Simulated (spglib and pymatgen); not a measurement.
Ba$_{2}$SiTe$_{4}$ structure problem

Data:

```yaml
crystal:
  lattice:
    - [7.61004, 0.00000, 0.00000]
    - [0.00000, 7.70454, 0.00000]
    - [-3.10709, 0.00000, 9.20891]
  atoms:
    - { symbol: Ba, position: [0.27624, 0.25000, 0.07407] }
    - { symbol: Ba, position: [0.72376, 0.75000, 0.92593] }
    - { symbol: Ba, position: [0.22004, 0.25000, 0.55056] }
    - { symbol: Ba, position: [0.77996, 0.75000, 0.44944] }
    - { symbol: Si, position: [0.79055, 0.25000, 0.70753] }
    - { symbol: Si, position: [0.20945, 0.75000, 0.29247] }
    - { symbol: Te, position: [0.00567, 0.99518, 0.76869] }
    - { symbol: Te, position: [0.99433, 0.00482, 0.23131] }
    - { symbol: Te, position: [0.99433, 0.49518, 0.23131] }
    - { symbol: Te, position: [0.00567, 0.50482, 0.76869] }
    - { symbol: Te, position: [0.37378, 0.75000, 0.56205] }
    - { symbol: Te, position: [0.62622, 0.25000, 0.43795] }
    - { symbol: Te, position: [0.40603, 0.75000, 0.12706] }
    - { symbol: Te, position: [0.59397, 0.25000, 0.87294] }
```

### Question
What is the symmetry of this crystal? Give space group, standard cell and sites.

### Answer
Monoclinic, point group 2/m, Pearson symbol mP14; the primitive cell holds 14 atoms. Sites, in one of the equivalent choices of origin:

Space group P2₁/m (No. 11); a = 7.610 Å, b = 7.705 Å, c = 9.719 Å, α = γ = 90.00°, β = 108.64°

```
atom  site  symmetry       x       y       z
----  ----  --------  ------  ------  ------
Ba      2e         m  0.2762  0.2500  0.0741
Ba      2e         m  0.2200  0.2500  0.5506
Si      2e         m  0.2095  0.7500  0.2925
Te      4f         1  0.9943  0.0048  0.2313
Te      2e         m  0.6262  0.2500  0.4379
Te      2e         m  0.4060  0.7500  0.1271
```

The structure is the DFT-relaxed one (GGA, GGA+U or r2SCAN) of Materials Project entry mp-14448. (spglib and pymatgen; tolerance 0.01 Å.)
